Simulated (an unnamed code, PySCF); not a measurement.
Ways to break one bond of CC(=O)O:

A. CC(=O)O -> O=[C]O + [CH3] (CH3)
B. CC(=O)O → [CH2]C(=O)O + H atom
C. CC(=O)O → C[C]=O + [OH] (HO)

Quantity: bond dissociation energy (enthalpy at 298 K, with B3LYP-D3(BJ) rigid-rotor harmonic-oscillator terms from PySCF), kJ/mol. Structures are relaxed separately at B3LYP-D3(BJ)/def2-TZVP in the unnamed code, one conformer each, not searched for the lowest. Correlated levels leave the core frozen unless marked. UHF or UKS for open shells. Spin-orbit coupling is left out. No relativistic terms. Basis-set limits of correlation are two-point, X^-3; Hartree-Fock from the larger set. The bracket is a focal-point correction in the basis named.

```tsv
	RI-HF/aug-cc-pVTZ (unnamed code)	RI-HF/cc-pVQZ (unnamed code)	PBE0/def2-QZVPP (unnamed code)	RI-MP2/CBS(cc-pVTZ,cc-pVQZ)+[CCSD(T)-MP2]/cc-pVTZ (unnamed code)
A	290.6	290.0	387.9	401.9
B	304.3	304.5	395.8	416.7
C	311.2	312.4	450.3	461.2
```
